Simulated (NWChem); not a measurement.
```
               SMILES    formula       geometry optimised at
-  ------------------  ---------  --------------------------
A              C#CCCO      C4H6O  B3LYP/6-31G* (spherical d)
B          C1C(=C)OC1      C4H6O  B3LYP/6-31G* (spherical d)
C  FC(F)=C(F)C(F)(F)F       C3F6         PBE-D3(BJ)/def2-SVP
D    O[Si@@]1(F)N=CO1  CH2FNO2Si               PBE0/def2-SVP
```

Task: Rank by solvation free energy in water, lowest first, as NWChem gives it at B3LYP/6-31G* with SMD on gas-phase geometries. Flexible species stand in one conformer each, which need not be the lowest.

Result: D (-9.2 kcal/mol), A (-6.9 kcal/mol), B (-2.4 kcal/mol), C (4.3 kcal/mol)
